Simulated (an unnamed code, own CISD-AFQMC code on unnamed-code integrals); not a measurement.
CHNSi, SMILES `N#C[SiH]` (lower singlet) (charge 0, multiplicity 1). This singlet lies 1.09 eV below the relaxed triplet at the level B3LYP/cc-pVTZ // PBE0-D3(BJ)/def2-TZVP (unnamed code).

Cartesian coordinates (Å):
SMILES: N#C[SiH]
```xyz
4

N      1.8355    -0.2102     0.1079
C      0.7377     0.0600    -0.1398
Si    -0.9535     0.6726    -0.6385
H     -1.6197    -0.5224     0.0235
```
Charge 0, multiplicity 1.

Frozen-core correlation energies in cc-pVDZ at a geometry from PBE0-D3(BJ)/def2-TZVP, on an HF energy of -381.77566 Ha (<S^2> = 0.00, restricted and unstable towards unrestricted orbitals). Wave-function levels are from the unnamed code, the walk from an own CISD-AFQMC code on the unnamed code integrals (time step 0.005/Ha, trial state from CCSD amplitudes, largest double 0.09).

```tsv
level	correlation energy (mHa)
MP2	-354.0
CCSD	-378.5
CCSD(T)	-394.5
CCSDT(Q)	-396.9
```

What correlation energy does phaseless AFQMC give, and where does it lie among these levels?

-396.1 ± 0.4 mHa (one standard error). AFQMC minus each level: MP2 -42.1 mHa, CCSD -17.5 mHa, CCSD(T) -1.6 mHa, CCSDT(Q) +0.8 mHa.
